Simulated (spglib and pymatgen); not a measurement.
YAl: one structure

This cell was written in a non-standard basis with a shifted origin.

```cif
data_Al4Y4
_chemical_formula_sum 'Al4 Y4'
_space_group_name_H-M_alt 'P 1'
_space_group_IT_number 1
_cell_length_a 12.28127
_cell_length_b 7.47154
_cell_length_c 12.28128
_cell_angle_alpha 22.426
_cell_angle_beta 138.639
_cell_angle_gamma 120.955
loop_
_space_group_symop_operation_xyz
  'x, y, z'
loop_
_atom_site_label
_atom_site_type_symbol
_atom_site_fract_x
_atom_site_fract_y
_atom_site_fract_z
_atom_site_occupancy
Al1 Al 0.25949 0.26018 0.66146 1
Al2 Al 0.57768 0.26018 0.84327 1
Al3 Al 0.07768 0.26018 0.34327 1
Al4 Al 0.75949 0.26018 0.16146 1
Y1 Y 0.61801 0.26018 0.30294 1
Y2 Y 0.71916 0.26018 0.70179 1
Y3 Y 0.21916 0.26018 0.20179 1
Y4 Y 0.11801 0.26018 0.80294 1
```

Question: Find the space group, the conventional cell and the occupied Wyckoff positions.

Answer: Orthorhombic, point group mmm, Pearson symbol oS8; the primitive cell holds 4 atoms. Sites, in one of the equivalent choices of origin:

Space group Cmcm (No. 63); a = 4.004 Å, b = 11.490 Å, c = 4.337 Å, α = β = γ = 90.00°

| atom | site | symmetry | x | y | z |
|---|---|---|---|---|---|
| Y | 4c | m2m | 0.0000 | 0.1488 | 0.2500 |
| Al | 4c | m2m | 0.0000 | 0.4318 | 0.2500 |

Coordinates from mp-11228 of the Materials Project (computed, not measured). (spglib and pymatgen; tolerance 0.01 Å.)
